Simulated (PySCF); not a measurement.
Gas-phase reaction: Si(NH₂)₄ = SiH₃ + H + 4 NH

Energies from PySCF, thermal terms from the rigid-rotor harmonic-oscillator model, ideal gas at 1 bar. † marks an energy on the PBE0/def2-TZVP geometry and frequencies; other levels use their own. MP2 freezes the core. 6-31G* has spherical d functions here. Open shells (unrestricted): SiH₃ (multiplicity 2), H (multiplicity 2), NH (multiplicity 3); the rest are closed-shell singlets. B3LYP is the form with VWN-RPA correlation. Si(NH₂)₄: computed as isolated molecules; such fragments, hydroxides, amides, oligomers or adducts are transient or little studied in the gas. MP2 isn't extrapolated to the basis-set limit.

MP2/def2-TZVPP† gives ΔH°(298 K) = 2258 kJ.

### Question
What do B3LYP/6-31G*, PBE/def2-SVP, B3LYP/def2-TZVP† give?

### Answer
B3LYP/6-31G*: 2035 kJ; PBE/def2-SVP: 2178 kJ; B3LYP/def2-TZVP†: 2114 kJ. For scale, ΔH°(298 K) is 2258 kJ at this level, 2214 kJ at ωB97M-V/def2-TZVP†, and runs from 1318 to 2916 kJ over the 18 levels computed.
